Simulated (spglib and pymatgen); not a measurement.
# Ba2NdIrO6: a form to analyse

```xyz
10
Lattice="0.0000 4.2962 4.2962 4.2962 0.0000 4.2962 4.2962 4.2962 0.0000" Properties=species:S:1:pos:R:3 pbc="T T T"
Ba     6.4444     6.4444     6.4444
Ba     2.1481     2.1481     2.1481
Nd     0.0000     0.0000     0.0000
Ir     4.2962     4.2962     4.2962
O      4.2962     4.2962     6.2807
O      4.2962     4.2962     2.3118
O      6.2807     4.2962     4.2962
O      2.3118     4.2962     4.2962
O      4.2962     6.2807     4.2962
O      4.2962     2.3118     4.2962
```

Task: Find the space group, the conventional cell and the occupied Wyckoff positions.

Result: Cubic, point group m-3m, Pearson symbol cF40; the primitive cell holds 10 atoms. Sites, in one of the equivalent choices of origin:

Space group Fm-3m (No. 225); a = 8.592 Å, b = 8.592 Å, c = 8.592 Å, α = 90.00°, β = 90.00°, γ = 90.00°

```tsv
atom	site	symmetry	x	y	z
Ba	8c	-43m	0.2500	0.2500	0.2500
Nd	4a	m-3m	0.0000	0.0000	0.0000
Ir	4b	m-3m	0.5000	0.5000	0.5000
O	24e	4m.m	0.0000	0.0000	0.2691
```

Coordinates from mp-1079169 of the Materials Project (computed, not measured). Analysis: spglib and pymatgen, 0.01 Å.
